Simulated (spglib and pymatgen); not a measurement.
```cif
data_B24Ni84Zr8
_chemical_formula_sum 'Zr8 Ni84 B24'
_space_group_name_H-M_alt 'Fm-3m'
_space_group_IT_number 225
_space_group_name_Hall '-F 4 2 3'
_cell_length_a 10.49622
_cell_length_b 10.49622
_cell_length_c 10.49622
_cell_angle_alpha 90.000
_cell_angle_beta 90.000
_cell_angle_gamma 90.000
loop_
_atom_site_label
_atom_site_type_symbol
_atom_site_symmetry_multiplicity
_atom_site_Wyckoff_symbol
_atom_site_fract_x
_atom_site_fract_y
_atom_site_fract_z
_atom_site_occupancy
Zr1 Zr 8 c 0.25000 0.25000 0.25000 1
Ni1 Ni 4 a 0.00000 0.00000 0.00000 1
Ni2 Ni 32 f 0.38585 0.38585 0.38585 1
Ni3 Ni 48 h 0.00000 0.16951 0.16951 1
B1 B 24 e 0.00000 0.00000 0.26879 1
```

Q: What layers does a cut along (001) meet, and what is the surface unit cell?

A: Surface mesh 7.422 Å × 7.422 Å, angle 90.0°, area 55.09 Å². The stacking repeats (up to a lateral shift) every 5.248 Å. Layers (atoms within 0.1 Å grouped), per mesh:

| layer | height (Å) | atoms | gap to next (Å) |
|---|---|---|---|
| 1 | 0.00 | B4 Ni5 | 1.20 |
| 2 | 1.20 | Ni4 | 0.58 |
| 3 | 1.78 | Ni4 | 0.65 |
| 4 | 2.43 | B | 0.20 |
| 5 | 2.62 | Zr2 | 0.20 |
| 6 | 2.82 | B | 0.65 |
| 7 | 3.47 | Ni4 | 0.58 |
| 8 | 4.05 | Ni4 | 1.20 |

Coordinates from mp-5172 of the Materials Project (computed, not measured). (spglib and pymatgen; tolerance 0.01 Å.)
